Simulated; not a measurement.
C3H12AlN, charge +1, doublet, geometry from GFN2-xTB (such geometries of metal compounds can be far from the true shape) (a state made from the parent by changing its charge; the spin is typed, not shown lowest), with bond 15-14 at 1.8 times its length; CASSCF(3,5)/STO-3G run with an electronic-structure code.

Input for the program:
Input for the program:
```yaml
crystal:
  periodic: [false, false, false]
  atoms:
    - {symbol: Al, position_ang: [-0.14132784, 0.06985167, 0.11841493]}
    - {symbol: C, position_ang: [0.05504161, 2.06192096, -0.14396462]}
    - {symbol: H, position_ang: [1.05229911, 2.39927569, 0.14266733]}
    - {symbol: H, position_ang: [-0.67562037, 2.56102268, 0.49330567]}
    - {symbol: H, position_ang: [-0.14131479, 2.34118420, -1.18026583]}
    - {symbol: C, position_ang: [0.43906235, -0.64894183, 1.91347124]}
    - {symbol: H, position_ang: [1.41191490, -0.24652298, 2.19996897]}
    - {symbol: H, position_ang: [0.48293595, -1.73911617, 1.90432640]}
    - {symbol: H, position_ang: [-0.29627160, -0.33838029, 2.65638334]}
    - {symbol: C, position_ang: [-1.79416486, -0.77042042, -0.68021929]}
    - {symbol: H, position_ang: [-2.65763828, -0.42873701, -0.10859968]}
    - {symbol: H, position_ang: [-1.74771222, -1.85884724, -0.61994327]}
    - {symbol: H, position_ang: [-1.92533580, -0.46735114, -1.72013841]}
    - {symbol: N, position_ang: [1.33011152, -0.65741131, -1.11446597]}
    - {symbol: H, position_ang: [1.38778167, -2.49604919, -1.12239801]}
    - {symbol: H, position_ang: [2.26065080, -0.33866931, -0.83708922]}
    - {symbol: H, position_ang: [1.20078840, -0.36652646, -2.08559892]}
basis:
  gaussian:
    orbitals: STO-3G
hamiltonian:
  xc: hf
total_charge: 1
correlation: {active_space: {window: {electrons: 3, orbitals: 5}}}
magnetization: {spin_polarized: false, initial_magnetization: 1}
```

It wrote (shortened):

```
Functional definition: HF
531 factors; integrals over basis functions are off by at most 6.6e-5 eV
mean field evaluation 1: about -11197.5994 eV, gradient 2.2e1 eV
mean field evaluation 2: about -11197.7173 eV, gradient 2.2e1 eV
mean field evaluation 4: about -11199.9095 eV, gradient 3.0e0 eV
mean field evaluation 8: about -11200.0224 eV, gradient 1.3e-1 eV
mean field evaluation 16: about -11199.9811 eV, gradient 2.2e0 eV
mean field evaluation 32: about -11200.0226 eV, gradient 1.2e-6 eV
mean field -11200.03480560 eV, -411.5936874495 hartree, gradient 9.5e-6 eV, S^2 0.750000; 3 other end points of the search recorded, 0 dependent functions left out
reference -11200.03480560 eV, -411.5936874495 hartree; 25, 24 occupied and 16, 17 virtual orbitals, 531 factors
state -11202.40170293 eV, -411.6806693220 hartree
Total energy: -11202.40170293 eV, -411.6806693220 hartree
```
